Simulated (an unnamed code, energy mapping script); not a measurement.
# VBr2O monolayer: exchange couplings from total energies, part 2 of 3

How strongly do the moments of VBr2O monolayer couple under PBE+U (3.2 eV)? The plan is to run several orders and fit a Heisenberg model.

PBE with U = 3.2 eV on V d, ortho-atomic projectors; plane waves, U on orthogonalised atomic orbitals unless named otherwise, collinear spin, no spin–orbit coupling.

So far. Step 4 (Parallel start in cell A (8 atoms)): The run ends ferromagnetic.

**5. Run 2 (compensated +−; cell A, 8 atoms)**

This order reverses 2 of the 2 neighbours at 3.60 Å, 0 of the 2 neighbours at 3.67 Å and 4 of the 4 neighbours at 5.14 Å, counted for an average magnetic atom.

File input.yaml:

```yaml
crystal:
  lattice:
    - [3.667219968, 0.000485376, 0.0]
    - [-0.000954, 7.20786619, 0.0]
    - [0.0, 0.0, 18.539602]
  atoms:
    - { symbol: V, position: [0.0, 0.0, 0.5], spin: 2.0 }
    - { symbol: V, position: [0.0, 0.5, 0.5], spin: -2.0 }
    - { symbol: Br, position: [0.5, 0.0, 0.595461] }
    - { symbol: Br, position: [0.5, 0.5, 0.595461] }
    - { symbol: Br, position: [0.5, 0.0, 0.404539] }
    - { symbol: Br, position: [0.5, 0.5, 0.404539] }
    - { symbol: O, position: [0.0, 0.25, 0.5] }
    - { symbol: O, position: [0.0, 0.75, 0.5] }
magnetization:
  spin_polarized: true
kpoints:
  mp_grid: { grid: [7, 4, 1] }
hamiltonian:
  xc: pbe
  hubbard:
    sites:
      - { species: V, l: d, u_eff: 3.2 }
      - { site: 0, l: d, u_eff: 3.2, starting_ns: [{ spin: up, occupation_matrix: v1_major }, { spin: down, occupation_matrix: v1_minor }] }
      - { site: 1, l: d, u_eff: 3.2, starting_ns: [{ spin: up, occupation_matrix: v1_minor }, { spin: down, occupation_matrix: v1_major }] }
    projectors: ortho-atomic
    occupation_matrices:
      v1_major:
        matrix:
          - [0.84, 0.0, 0.0, -0.266, 0.0]
          - [0.0, 0.347, 0.0, 0.0, 0.0]
          - [0.0, 0.0, 0.31, 0.0, 0.0]
          - [-0.266, 0.0, 0.0, 0.532, 0.0]
          - [0.0, 0.0, 0.0, 0.0, 0.307]
      v1_minor:
        matrix:
          - [0.115, 0.0, 0.0, 0.115, 0.0]
          - [0.0, 0.284, 0.0, 0.0, 0.0]
          - [0.0, 0.0, 0.188, 0.0, 0.0]
          - [0.115, 0.0, 0.0, 0.255, 0.0]
          - [0.0, 0.0, 0.0, 0.0, 0.191]
scf:
  occupations: { method: fermi_dirac, width: 0.05 }
output:
  eigenvalues: true
  write_density: true
  write_potential: true
  elf: true
  volumetric_format: npy
```

Started as:

```console
dft run input.yaml --threads 4 --pin off --max-ram 8192MiB --backend cpu --events-out ev --progress --plain --runs-dir out
```

Numbers of over 12 decimals in the logs are rounded to 6 here.

Output:

```text
[...]
Crystal: 8 atoms, lattice volume = 490.054 Å³
Basis set: ecut = 420 eV, 9541 PW (Γ)
Bands: 43, of which v1, the nominal top of the filled ones, is band 33 counted from 1 (32 counted from 0)
Symmetry: 4 space group operations
k-points: 15 of 28
[...]
Starting moments: Σ|m| = 4 μB on 2 of 8 sites
[...]
SCF iter   1: F=—  HF=-18098.229341 eV  |F-HF|=—  |Δ(HF+E_count)|=         —  Δρ=4.18e-2 (↑4.18e-2 ↓4.18e-2)  dr2=2.69e1  dr2_m=1.88e0  M=0.000 μB ∫|m|=2.659 μB  β_m=0.30  ethr=3.10e-3  ⟨swp⟩=8.3  Hψ=2902  notcnv=0  defer=6
[...]
SCF iter  14: F=-18093.004458 eV  HF=-18093.004458 eV  |F-HF|=3.43e-9  |Δ(HF+E_count)|=   1.47e-7  Δρ=7.27e-7 (↑7.27e-7 ↓7.27e-7)  dr2=2.94e-9  dr2_m=1.89e-9  M=0.000 μB ∫|m|=2.576 μB  ethr=1.52e-10  ⟨swp⟩=13.3  Hψ=2202  notcnv=0
SCF 1 converged in 14 iterations: F = -18093.004458 eV  dr2 = 2.94e-9
[...]
SCF converged after 14 iterations
Magnetization: 0.0000 μB (33.0000 up, 33.0000 down)
Absolute magnetization: 2.5751 μB (∫|ρ↑−ρ↓|, with the PAW one-centre terms)
[...]
Per-site moments (μB) at R_I (Å): [(0.825958, 0.743311), (-0.825958, 0.743311), (-0.011814, 1.051216), (0.011814, 1.051216), (-0.011814, 1.051216), (0.011814, 1.051216), (-4.3901019599832455e-17, 0.743311), (7.502805069480127e-17, 0.743311)]
Free energy (F): -18093.004458 eV
[...]
Internal energy: -18093.004451 eV  (E = F + TS)
E sigma→0 (E₀):  -18093.004455 eV
Entropy (-TS):   -0.000007 eV (-0.001 meV/atom)
Fermi energy:    -2.186978 eV
[...]
--- Specified on-site occupations, and those of the state reported ---
  electrons in the specified blocks: 6.7380 specified, 6.7271 found
[...]
--- Band table (eV; the first three rows and the last of 30) ---
  k-point 0 ↑: bands = [... 29 lower, -3.6630, -3.3926, -3.1992, -2.7625, -1.6255, -1.0243, -0.2125, 0.0153, ... 6 higher]
  k-point 1 ↑: bands = [... 29 lower, -3.5642, -3.3896, -3.2421, -3.0453, -1.2159, -0.9876, -0.0906, 0.0169, ... 6 higher]
  k-point 2 ↑: bands = [... 29 lower, -3.6207, -3.5661, -3.1794, -3.1658, -0.7484, -0.6927, -0.0489, 0.0185, ... 6 higher]
  k-point 14 ↓: bands = [... 29 lower, -4.0965, -3.5669, -2.9801, -2.9675, -1.2739, -1.0321, -0.0405, 0.3363, ... 6 higher]
Occupation matrices written to <dir>
```

It took 11 s on 4 threads of Arm Neoverse V1, shared host; peak memory 1.4 GiB.

Spin moment in the sphere by atom:

| atom | spin moment in the sphere (μB) |
| --- | --- |
| V1 | 0.826 |
| V2 | -0.826 |
| Br3 | -0.012 |
| Br4 | 0.012 |
| Br5 | -0.012 |
| Br6 | 0.012 |
| O7 | 0.000 |
| O8 | 0.000 |

The run ends antiferromagnetic, 11.97 meV a magnetic atom above the parallel order of its cell.

Spin density in the cb plane at fractional x = 0.000, with atoms of V and O within 0.2 Å of it.

Ten even steps from '0' (-1.1 e/Å³) to '9' (1.1 e/Å³), each cell a mean:
```
44444444444444444455677755444444444444444444
44444444444444444445555555444444444444444444
44444444444444444444544544444444444444444444
44444444444444444444444444444444444444444444
44444444444444444444455444444444444444444444
44444444444444444444444444444444444444444444
44444444444444444444444444444444444444444444
44444444444444444444322244444444444444444444
44444444444444444444200134444444444444444444
44444444444444444444444444444444444444444444
44444444444444444444444444444444444444444444
44444444444444444444445444444444444444444444
44444444444444444444444444444444444444444444
44444444444444444444444444444444444444444444
44444444444444444445555554444444444444444444
44444444444444444455555555444444444444444444
44444444444444444455799855444444444444444444
```
Columns run along c (18.5 Å), rows up along b (7.2 Å). Atoms in or near the plane, at fractional coordinates: V at (0.50, 0.00), V at (0.50, 0.50), O at (0.50, 0.25), O at (0.50, 0.75).

ELF in the cb plane at fractional x = 0.000, with atoms of V and O within 0.2 Å of it. It is the smooth field of the valence electrons, not physical close to the nuclei.

Ten even steps from '0' (0.00) to '9' (0.79), each cell a mean:
```
00000000000000000011599721000000000000000000
00000000000000000000144210000000000000000000
00000000000000000002688740000000000000000000
00000000000000000004987971000000000000000000
00000000000000000004987971000000000000000000
00000000000000000002688840000000000000000000
00000000000000000000134210000000000000000000
00000000000000000011599721000000000000000000
00000000000000000012799931100000000000000000
00000000000000000001367511000000000000000000
00000000000000000001345310000000000000000000
00000000000000000003899961000000000000000000
00000000000000000004975971000000000000000000
00000000000000000003899961000000000000000000
00000000000000000001355420000000000000000000
00000000000000000001267411000000000000000000
00000000000000000012799931100000000000000000
```
Columns run along c (18.5 Å), rows up along b (7.2 Å). Atoms in or near the plane, at fractional coordinates: V at (0.50, 0.00), V at (0.50, 0.50), O at (0.50, 0.25), O at (0.50, 0.75).

**6. Parallel start in cell B (8 atoms)**

The parallel order again, as the reference for this cell.

This run holds the same structure in another cell (a 3.667 → 7.334 Å, b 7.208 → 3.604 Å).

File input.yaml:

```yaml
crystal:
  lattice:
    - [7.334439936, 0.000970752, 0.0]
    - [-0.000477, 3.603933095, 0.0]
    - [0.0, 0.0, 18.539602]
  atoms:
    - { symbol: V, position: [0.0, 0.0, 0.5], spin: 2.0 }
    - { symbol: V, position: [0.5, 0.0, 0.5], spin: 2.0 }
    - { symbol: Br, position: [0.25, 0.0, 0.595461] }
    - { symbol: Br, position: [0.75, 0.0, 0.595461] }
    - { symbol: Br, position: [0.25, 0.0, 0.404539] }
    - { symbol: Br, position: [0.75, 0.0, 0.404539] }
    - { symbol: O, position: [0.0, 0.5, 0.5] }
    - { symbol: O, position: [0.5, 0.5, 0.5] }
magnetization:
  spin_polarized: true
kpoints:
  mp_grid: { grid: [4, 7, 1] }
hamiltonian:
  xc: pbe
  hubbard:
    sites:
      - { species: V, l: d, u_eff: 3.2 }
      - { site: 0, l: d, u_eff: 3.2, starting_ns: [{ spin: up, occupation_matrix: v1_major }, { spin: down, occupation_matrix: v1_minor }] }
      - { site: 1, l: d, u_eff: 3.2, starting_ns: [{ spin: up, occupation_matrix: v1_major }, { spin: down, occupation_matrix: v1_minor }] }
    projectors: ortho-atomic
    occupation_matrices:
      v1_major:
        matrix:
          - [0.84, 0.0, 0.0, -0.266, 0.0]
          - [0.0, 0.347, 0.0, 0.0, 0.0]
          - [0.0, 0.0, 0.31, 0.0, 0.0]
          - [-0.266, 0.0, 0.0, 0.532, 0.0]
          - [0.0, 0.0, 0.0, 0.0, 0.307]
      v1_minor:
        matrix:
          - [0.115, 0.0, 0.0, 0.115, 0.0]
          - [0.0, 0.284, 0.0, 0.0, 0.0]
          - [0.0, 0.0, 0.188, 0.0, 0.0]
          - [0.115, 0.0, 0.0, 0.255, 0.0]
          - [0.0, 0.0, 0.0, 0.0, 0.191]
scf:
  occupations: { method: fermi_dirac, width: 0.05 }
output:
  eigenvalues: true
```

Output:

```text
[...]
Crystal: 8 atoms, lattice volume = 490.054 Å³
Basis set: ecut = 420 eV, 9525 PW (Γ)
Bands: 43, of which v1, the nominal top of the filled ones, is band 33 counted from 1 (32 counted from 0)
Symmetry: 8 space group operations
k-points: 15 of 28
[...]
Starting moments: Σ|m| = 4 μB on 2 of 8 sites
[...]
k-point 1 ↑: bands = [... 29 lower, -3.4415, -3.3348, -3.0427, -2.9749, -2.8773, -1.5558, -1.4841, -1.3075, ... 6 higher]
  k-point 2 ↑: bands = [... 29 lower, -4.1024, -3.8902, -3.6299, -3.2445, -3.1734, -0.5730, -0.5690, -0.5175, ... 6 higher]
  k-point 14 ↓: bands = [... 29 lower, -4.1792, -3.9396, -3.9396, 0.2694, 0.2694, 0.6997, 0.6997, 1.0339, ... 6 higher]
Occupation matrices written to <dir>
[key lines of the parts left out:]
SCF converged after 15 iterations
Magnetization: 2.0006 μB (34.0003 up, 31.9997 down)
Free energy (F): -18093.028168 eV
Fermi energy:    -2.425774 eV
```

It took 18 s on 4 threads; peak memory 1.3 GiB; 69 s of CPU time.

The run ends ferromagnetic. For each magnetic atom its energy differs from the parallel run of the first cell by 0.30 meV, an error that one common reference would have brought in.

**7. Compensated +− start in cell B (8 atoms)**

This order reverses 0 of the 2 neighbours at 3.60 Å, 2 of the 2 neighbours at 3.67 Å and 4 of the 4 neighbours at 5.14 Å, counted for an average magnetic atom.

Edit input.yaml of step 6 so:

```diff
@@ -7,3 +7,3 @@
     - { symbol: V, position: [0.0, 0.0, 0.5], spin: 2.0 }
-    - { symbol: V, position: [0.5, 0.0, 0.5], spin: 2.0 }
+    - { symbol: V, position: [0.5, 0.0, 0.5], spin: -2.0 }
     - { symbol: Br, position: [0.25, 0.0, 0.595461] }
@@ -24,3 +24,3 @@
       - { site: 0, l: d, u_eff: 3.2, starting_ns: [{ spin: up, occupation_matrix: v1_major }, { spin: down, occupation_matrix: v1_minor }] }
-      - { site: 1, l: d, u_eff: 3.2, starting_ns: [{ spin: up, occupation_matrix: v1_major }, { spin: down, occupation_matrix: v1_minor }] }
+      - { site: 1, l: d, u_eff: 3.2, starting_ns: [{ spin: up, occupation_matrix: v1_minor }, { spin: down, occupation_matrix: v1_major }] }
     projectors: ortho-atomic
```

Output:

```text
[...]
Crystal: 8 atoms, lattice volume = 490.054 Å³
Basis set: ecut = 420 eV, 9525 PW (Γ)
Bands: 43, of which v1, the nominal top of the filled ones, is band 33 counted from 1 (32 counted from 0)
Symmetry: 4 space group operations
k-points: 15 of 28
[...]
Starting moments: Σ|m| = 4 μB on 2 of 8 sites
[...]
k-point 1 ↑: bands = [... 29 lower, -3.3734, -3.0846, -3.0267, -2.9323, -1.4473, -1.4223, -0.4119, -0.4042, ... 6 higher]
  k-point 2 ↑: bands = [... 29 lower, -3.9297, -3.6278, -3.2934, -3.2276, -0.5471, -0.5426, 0.0371, 0.2661, ... 6 higher]
  k-point 14 ↓: bands = [... 29 lower, -4.1592, -3.9447, -3.9406, -3.6177, -0.2939, 0.1186, 0.1487, 0.2383, ... 6 higher]
Occupation matrices written to <dir>
[key lines of the parts left out:]
SCF converged after 17 iterations
Magnetization: 0.0000 μB (33.0000 up, 33.0000 down)
Free energy (F): -18093.021116 eV
Fermi energy:    -2.271295 eV
```

Run time: 10 s. Hardware: 4 threads; peak memory 1.3 GiB; 40 s of CPU time.

The run ends antiferromagnetic, 3.35 meV a magnetic atom above the parallel order of its cell.

**8. Run 5 (parallel; cell C, 8 atoms)**

The parallel order again, as the reference for this cell.

This run holds the same structure in another cell (a 7.334 → 5.142 Å, b 3.604 → 7.208 Å, γ 90.0 → 45.5°).

File input.yaml:

```yaml
crystal:
  lattice:
    - [3.666742968, 3.604418471, 0.0]
    - [-0.000954, 7.20786619, 0.0]
    - [0.0, 0.0, 18.539602]
  atoms:
    - { symbol: V, position: [0.0, 0.0, 0.5], spin: 2.0 }
    - { symbol: V, position: [0.0, 0.5, 0.5], spin: 2.0 }
    - { symbol: Br, position: [0.5, 0.75, 0.595461] }
    - { symbol: Br, position: [0.5, 0.25, 0.595461] }
    - { symbol: Br, position: [0.5, 0.75, 0.404539] }
    - { symbol: Br, position: [0.5, 0.25, 0.404539] }
    - { symbol: O, position: [0.0, 0.25, 0.5] }
    - { symbol: O, position: [0.0, 0.75, 0.5] }
magnetization:
  spin_polarized: true
kpoints:
  mp_grid: { grid: [7, 7, 1] }
hamiltonian:
  xc: pbe
  hubbard:
    sites:
      - { species: V, l: d, u_eff: 3.2 }
      - { site: 0, l: d, u_eff: 3.2, starting_ns: [{ spin: up, occupation_matrix: v1_major }, { spin: down, occupation_matrix: v1_minor }] }
      - { site: 1, l: d, u_eff: 3.2, starting_ns: [{ spin: up, occupation_matrix: v1_major }, { spin: down, occupation_matrix: v1_minor }] }
    projectors: ortho-atomic
    occupation_matrices:
      v1_major:
        matrix:
          - [0.84, 0.0, 0.0, -0.266, 0.0]
          - [0.0, 0.347, 0.0, 0.0, 0.0]
          - [0.0, 0.0, 0.31, 0.0, 0.0]
          - [-0.266, 0.0, 0.0, 0.532, 0.0]
          - [0.0, 0.0, 0.0, 0.0, 0.307]
      v1_minor:
        matrix:
          - [0.115, 0.0, 0.0, 0.115, 0.0]
          - [0.0, 0.284, 0.0, 0.0, 0.0]
          - [0.0, 0.0, 0.188, 0.0, 0.0]
          - [0.115, 0.0, 0.0, 0.255, 0.0]
          - [0.0, 0.0, 0.0, 0.0, 0.191]
scf:
  occupations: { method: fermi_dirac, width: 0.05 }
output:
  eigenvalues: true
```

Output:

```text
[...]
Crystal: 8 atoms, lattice volume = 490.054 Å³
Basis set: ecut = 420 eV, 9601 PW (Γ)
Bands: 43, of which v1, the nominal top of the filled ones, is band 33 counted from 1 (32 counted from 0)
Symmetry: 8 space group operations
k-points: 25 of 49
[...]
Starting moments: Σ|m| = 4 μB on 2 of 8 sites
[...]
k-point 1 ↑: bands = [... 29 lower, -3.8945, -3.6813, -3.3006, -3.1757, -2.8986, -1.9054, -1.3959, -0.1197, ... 6 higher]
  k-point 2 ↑: bands = [... 29 lower, -3.9466, -3.6226, -3.5711, -3.0954, -2.9095, -1.4847, -1.3463, -0.3032, ... 6 higher]
  k-point 24 ↓: bands = [... 29 lower, -3.6717, -3.1413, -2.8005, -0.8774, -0.4635, 0.1002, 0.3416, 0.5544, ... 6 higher]
Occupation matrices written to <dir>
[key lines of the parts left out:]
SCF converged after 17 iterations
Magnetization: 2.0002 μB (34.0001 up, 31.9999 down)
Free energy (F): -18093.027982 eV
Fermi energy:    -2.407370 eV
```

Run time: 29 s. Hardware: 4 threads; peak memory 1.7 GiB.

The run ends ferromagnetic. For each magnetic atom its energy differs from the parallel run of the first cell by 0.26 meV, an error that one common reference would have brought in.

**9. Run 6 (compensated +−; cell C, 8 atoms)**

This order reverses 2 of the 2 neighbours at 3.60 Å, 2 of the 2 neighbours at 3.67 Å and 0 of the 4 neighbours at 5.14 Å, counted for an average magnetic atom.

Edit input.yaml of step 8 so:

```diff
@@ -7,3 +7,3 @@
     - { symbol: V, position: [0.0, 0.0, 0.5], spin: 2.0 }
-    - { symbol: V, position: [0.0, 0.5, 0.5], spin: 2.0 }
+    - { symbol: V, position: [0.0, 0.5, 0.5], spin: -2.0 }
     - { symbol: Br, position: [0.5, 0.75, 0.595461] }
@@ -24,3 +24,3 @@
       - { site: 0, l: d, u_eff: 3.2, starting_ns: [{ spin: up, occupation_matrix: v1_major }, { spin: down, occupation_matrix: v1_minor }] }
-      - { site: 1, l: d, u_eff: 3.2, starting_ns: [{ spin: up, occupation_matrix: v1_major }, { spin: down, occupation_matrix: v1_minor }] }
+      - { site: 1, l: d, u_eff: 3.2, starting_ns: [{ spin: up, occupation_matrix: v1_minor }, { spin: down, occupation_matrix: v1_major }] }
     projectors: ortho-atomic
```

Output:

```text
[...]
Crystal: 8 atoms, lattice volume = 490.054 Å³
Basis set: ecut = 420 eV, 9601 PW (Γ)
Bands: 43, of which v1, the nominal top of the filled ones, is band 33 counted from 1 (32 counted from 0)
Symmetry: 4 space group operations
k-points: 25 of 49
[...]
Starting moments: Σ|m| = 4 μB on 2 of 8 sites
[...]
k-point 1 ↑: bands = [... 29 lower, -3.7161, -3.3671, -3.1623, -2.9415, -1.4797, -1.0433, -0.0715, 0.0079, ... 6 higher]
  k-point 2 ↑: bands = [... 29 lower, -3.7147, -3.6213, -3.1825, -2.9684, -1.1448, -0.9882, -0.2455, 0.2581, ... 6 higher]
  k-point 24 ↓: bands = [... 29 lower, -3.7079, -3.6630, -3.1585, -2.7547, -1.5739, -1.0670, -0.1362, 0.0160, ... 6 higher]
Occupation matrices written to <dir>
[key lines of the parts left out:]
SCF converged after 14 iterations
Magnetization: 0.0000 μB (33.0000 up, 33.0000 down)
Free energy (F): -18093.002027 eV
Fermi energy:    -2.186139 eV
```

Elapsed: 14 s, on 4 threads; peak memory 1.6 GiB.

The run ends antiferromagnetic, 12.92 meV a magnetic atom above the parallel order of its cell.

**10. Order 7: parallel, cell D of 12 atoms**

A new cell needs its own zero of energy.

File input.yaml:

```yaml
crystal:
  lattice:
    - [11.001659904, 0.001456128, 0.0]
    - [-0.000477, 3.603933095, 0.0]
    - [0.0, 0.0, 18.539602]
  atoms:
    - { symbol: V, position: [0.0, 0.0, 0.5], spin: 2.0 }
    - { symbol: V, position: [0.333333333, 0.0, 0.5], spin: 2.0 }
    - { symbol: V, position: [0.666666667, 0.0, 0.5], spin: 2.0 }
    - { symbol: Br, position: [0.166666667, 0.0, 0.595461] }
    - { symbol: Br, position: [0.5, 0.0, 0.595461] }
    - { symbol: Br, position: [0.833333333, 0.0, 0.595461] }
    - { symbol: Br, position: [0.166666667, 0.0, 0.404539] }
    - { symbol: Br, position: [0.5, 0.0, 0.404539] }
    - { symbol: Br, position: [0.833333333, 0.0, 0.404539] }
    - { symbol: O, position: [0.0, 0.5, 0.5] }
    - { symbol: O, position: [0.333333333, 0.5, 0.5] }
    - { symbol: O, position: [0.666666667, 0.5, 0.5] }
magnetization:
  spin_polarized: true
kpoints:
  mp_grid: { grid: [3, 7, 1] }
hamiltonian:
  xc: pbe
  hubbard:
    sites:
      - { species: V, l: d, u_eff: 3.2 }
      - { site: 0, l: d, u_eff: 3.2, starting_ns: [{ spin: up, occupation_matrix: v1_major }, { spin: down, occupation_matrix: v1_minor }] }
      - { site: 1, l: d, u_eff: 3.2, starting_ns: [{ spin: up, occupation_matrix: v1_major }, { spin: down, occupation_matrix: v1_minor }] }
      - { site: 2, l: d, u_eff: 3.2, starting_ns: [{ spin: up, occupation_matrix: v1_major }, { spin: down, occupation_matrix: v1_minor }] }
    projectors: ortho-atomic
    occupation_matrices:
      v1_major:
        matrix:
          - [0.84, 0.0, 0.0, -0.266, 0.0]
          - [0.0, 0.347, 0.0, 0.0, 0.0]
          - [0.0, 0.0, 0.31, 0.0, 0.0]
          - [-0.266, 0.0, 0.0, 0.532, 0.0]
          - [0.0, 0.0, 0.0, 0.0, 0.307]
      v1_minor:
        matrix:
          - [0.115, 0.0, 0.0, 0.115, 0.0]
          - [0.0, 0.284, 0.0, 0.0, 0.0]
          - [0.0, 0.0, 0.188, 0.0, 0.0]
          - [0.115, 0.0, 0.0, 0.255, 0.0]
          - [0.0, 0.0, 0.0, 0.0, 0.191]
scf:
  occupations: { method: fermi_dirac, width: 0.05 }
output:
  eigenvalues: true
```

Output:

```text
[...]
Crystal: 12 atoms, lattice volume = 735.081 Å³
Basis set: ecut = 420 eV, 14265 PW (Γ)
Bands: 65, of which v1, the nominal top of the filled ones, is band 50 counted from 1 (49 counted from 0)
Symmetry: 12 space group operations
k-points: 11 of 21
[...]
Starting moments: Σ|m| = 6 μB on 3 of 12 sites
[...]
k-point 1 ↑: bands = [... 46 lower, -2.9778, -2.9778, -2.9745, -2.9067, -2.9067, -1.4819, -1.4757, -1.4757, ... 11 higher]
  k-point 2 ↑: bands = [... 46 lower, -3.6532, -3.6297, -3.3357, -3.3357, -3.2443, -0.5761, -0.5636, -0.5636, ... 11 higher]
  k-point 10 ↓: bands = [... 46 lower, -3.0221, -3.0037, -0.5054, -0.4390, -0.4235, -0.3453, -0.3306, -0.2841, ... 11 higher]
Occupation matrices written to <dir>
[key lines of the parts left out:]
SCF converged after 15 iterations
Magnetization: 3.0007 μB (51.0004 up, 47.9996 down)
Free energy (F): -27139.542934 eV
Fermi energy:    -2.421318 eV
```

Run time: 27 s. Hardware: 4 threads; peak memory 2.1 GiB; 1.7 min of CPU time.

The run ends ferromagnetic. For each magnetic atom its energy differs from the parallel run of the first cell by 0.00 meV, an error that one common reference would have brought in.

(Part 2 of 3 ends here.)

[Logs and program files are shortened in this print: banners, set-up blocks, solver, clock and traceback lines can be left out without a mark of their own.]

[Logs are printed without paths, hosts, clocks, repeated set-up lines and the standing remarks that a program may print on its own settings, such as how far it seeks lower states.]

[Hosts, paths, dates, database ids (printed as entryN), source tags and the programs' standing remarks are cut or masked in the printed files.]

[Where a cell is said to come from a database of computed structures, the database is the Materials Project.]
